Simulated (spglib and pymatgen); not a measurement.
PmAl$_{3}$ in P6₃/mmc

Space group P6₃/mmc (No. 194); a = 6.451 Å, b = 6.451 Å, c = 4.591 Å, α = 90.00°, β = 90.00°, γ = 120.00°

```csv
atom,site,symmetry,x,y,z
Pm,2d,-6m2,0.6667,0.3333,0.2500
Al,6h,mm2,0.1407,0.2813,0.2500
```

**Question.** What layers does a cut along (001) meet, and what is the surface unit cell?

**Answer.** Surface mesh 6.451 Å × 6.451 Å, angle 120.0°, area 36.04 Å². The stacking repeats (up to a lateral shift) every 4.591 Å. Layers (atoms within 0.1 Å grouped), per mesh:

```json
[
 {"layer": "1", "height (Å)": "0.00", "atoms": "Al3 Pm", "gap to next (Å)": "2.30"},
 {"layer": "2", "height (Å)": "2.30", "atoms": "Al3 Pm", "gap to next (Å)": "2.30"}
]
```

Coordinates from mp-862980 of the Materials Project (computed, not measured). By spglib and pymatgen, symprec 0.01 Å.
